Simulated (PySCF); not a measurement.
Gas-phase reaction: borazine + 3 BH = 6 B + 3 NH₃

Method: PySCF energies plus ideal-gas RRHO corrections (1 bar). † marks an energy on the PBE0/def2-TZVP geometry and frequencies; other levels use their own. MP2 freezes the core. 6-31G* has spherical d functions here. Open shells (unrestricted): B (multiplicity 2, electronic degeneracy 6); the rest are closed-shell singlets. Spin-orbit splitting is ignored; it lowers the true energy and changes the entropy of B. B3LYP is the form with VWN-RPA correlation. MP2 isn't extrapolated to the basis-set limit; its ΔH°(298 K) is 2557.1 kJ in def2-SVP and 2483.9 kJ in def2-TZVPP. The harmonic model lacks anharmonicity and excited electronic states, which grow with temperature; levels with a mode under 35 cm⁻¹ are left out.

```tsv
level	ΔE electronic, kJ	ΔH°(298 K), kJ	ΔS°(298 K), J/K	ΔG°(1200 K), kJ
B3LYP/6-31G*	2534	2543	696	1700
MP2/def2-SVP†	2548	2557	696	1713
PBE/def2-SVP	2619	2626	695	1785
PBE/def2-TZVP†	2505	2514	696	1670
PBE0/def2-TZVP	2491	2500	696	1656
r2SCAN/def2-TZVP†	2474	2483	696	1639
ωB97X-V/def2-TZVP†	2478	2487	696	1643
```
ΔH° is lowest at r2SCAN/def2-TZVP† and highest at PBE/def2-SVP. No reference value is set beside these.
